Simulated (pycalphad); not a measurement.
Computed with pycalphad from the COST 507 light-alloy database (1999), at 1 atm. These are 1990s assessments: newer ones move some temperatures and phases. Amounts are mole fractions of atoms.

Question: Give the equilibrium state of Zn-11.78Al (wt.%) at 650 K.

Answer: fcc, fraction 0.718, with 16.8 Al wt.%; hcp (Zn), fraction 0.282, with 1.3 Al wt.%.

Question: Give the equilibrium state of Zn-11.78Al (wt.%) at 700 K.

Answer: liquid, fraction 0.887, with 10.0 Al wt.%; fcc, fraction 0.113, with 29.1 Al wt.%.
